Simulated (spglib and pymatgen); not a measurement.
```cif
data_La8S16
_chemical_formula_sum 'La8 S16'
_space_group_name_H-M_alt 'Pnma'
_space_group_IT_number 62
_space_group_name_Hall '-P 2ac 2n'
_cell_length_a 8.17723
_cell_length_b 16.40528
_cell_length_c 4.15927
_cell_angle_alpha 90.000
_cell_angle_beta 90.000
_cell_angle_gamma 90.000
loop_
_atom_site_label
_atom_site_type_symbol
_atom_site_symmetry_multiplicity
_atom_site_Wyckoff_symbol
_atom_site_fract_x
_atom_site_fract_y
_atom_site_fract_z
_atom_site_occupancy
La1 La 8 d 0.12982 0.11169 0.21779 1
S1 S 8 d 0.12536 0.56725 0.23852 1
S2 S 4 c 0.39371 0.25000 0.14076 1
S3 S 4 c 0.09859 0.25000 0.66093 1
```

**Question.** Compute the powder pattern for Cu Kα1 radiation (λ = 1.54056 Å).

**Answer.** Simulated powder pattern, Cu Kα1, λ = 1.54056 Å (kinematic, ideal powder, no thermal factors, no anomalous dispersion; the 30 strongest lines at most, above 1 %, up to 2θ = 90°):

```
2θ (°)  I/Imax (%)       hkl
------  ----------  --------
21.65           41     (040)
22.03           41     (011)
22.39           42     (210)
26.91           35     (031)
27.21           35     (230)
30.64           72     (201)
32.56           32     (221)
32.73           25     (060)
34.80           16     (051)
35.04           16     (250)
37.83          100     (241)
43.48           19     (002)
44.27           25     (400)
44.33           24     (071)
44.52           25     (270)
45.44           10     (261)
49.07           12     (042)
49.44          9.7     (212)
49.80           10     (440)
49.98          9.8     (411)
52.57           11     (431)
63.79           12     (402)
63.99           15     (272)
64.44           16     (471)
65.20          9.7  (2 10 1)
66.55           10  (0 11 1)
66.70           11  (2 11 0)
77.17           11     (641)
83.04          9.9  (2 11 2)
83.46           11  (4 11 1)
```

The structure is the DFT-relaxed one (GGA, GGA+U or r2SCAN) of Materials Project entry mp-1508. By spglib and pymatgen, symprec 0.01 Å.
